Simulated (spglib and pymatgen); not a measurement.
A powder of Rb2NaScI6 is cubic.

Simulated powder pattern, Cu Kα, λ = 1.54184 Å (kinematic, ideal powder, no thermal factors, no anomalous dispersion; the 18 strongest lines at most, above 1 %, up to 2θ = 90°):

```tsv
2θ (°)	I/Imax (%)
12.83	3.0
14.83	8.9
25.83	100
29.92	69
33.55	4.2
39.18	2.4
42.82	51
45.56	2.1
50.69	45
53.11	17
54.88	1.6
59.43	1.4
62.16	8.0
68.46	18
70.50	22
78.43	16
83.75	2.2
84.23	13
```

Problem. What lattice and cell parameters give these lines?

Solution. Centring F, a = 11.947 Å, b = 11.947 Å, c = 11.947 Å, α = 90.00°, β = 90.00°, γ = 90.00°. Lines: 12.83° (111), 14.83° (200), 25.83° (222), 29.92° (400), 33.55° (420), 39.18° (511)+(333), 42.82° (440), 45.56° (442)+(600), 50.69° (622), 53.11° (444), 54.88° (551)+(711), 59.43° (731)+(553), 62.16° (800), 68.46° (662), 70.50° (840), 78.43° (844), 83.75° (951)+(773), 84.23° (10 2 2)+(666). The structure behind the pattern has space group Fm-3m (No. 225); the lines alone need not fix it.

The structure is the DFT-relaxed one (GGA, GGA+U or r2SCAN) of Materials Project entry mp-1114119. Worked out with spglib and pymatgen to 0.01 Å.
